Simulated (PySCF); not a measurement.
## Computed properties of C2H8AsBO2, SMILES COB([AsH2])OC

C₂H₈AsBO₂, SMILES COB(OC)[AsH2]. The structure is a stationary point at r2SCAN-D4/def2-SVP. Other conformers were not sampled. All values are computed for the isolated molecule unless a solvent is named; none is compared with measurement here.

**Structure.** All 36 harmonic modes at r2SCAN-D4/def2-SVP (PySCF) are real, so it is a minimum. With heavy atoms numbered as in [B:1]([AsH2:2])([O:5][CH3:6])[O:10][CH3:11], the shortest bond between them is B1–O10 at 1.355 Å and the longest B1–As2 at 2.059 Å.

**Vibrations.** The strongest infrared lines (harmonic, unscaled, degenerate partners summed) lie at 1376 cm⁻¹ (443 km/mol, B 38 %, H 34 %, O 18 %, C 10 %), 1291 cm⁻¹ (278 km/mol, O 46 %, B 25 %, C 15 %, H 14 %), 1512 cm⁻¹ (149 km/mol, H 56 %, B 24 %, O 17 %). The softest mode is at 71 cm⁻¹ and the zero-point energy is 66.2 kcal/mol.

**Electronic structure.** PBE0/def2-TZVP (PySCF) places the frontier levels at -7.09 and 0.37 eV, a gap of 7.46 eV, and gives a dipole moment of 1.99 D and a mean polarisability of 77.7 bohr³.

**Excitations.** TDA-ωB97X/def2-SVPD (PySCF) has S1 at 6.50 eV (191 nm, f = 0.049, weak); the most intense of the 6 singlets computed lies at 7.15 eV (f = 0.27). T1 (TDA) is at 5.66 eV, 0.84 eV under S1. No vertical singlet excitation falls in the visible range (under 3.1 eV).

**NMR.** GIAO shifts at KT2/pcSseg-1 (PySCF) (non-relativistic, atoms alike by connectivity averaged): ¹³C at 56.8 ppm against TMS; ¹H from 2.2 to 4.0 ppm against TMS; ¹¹B at 22.1 ppm against BF3.
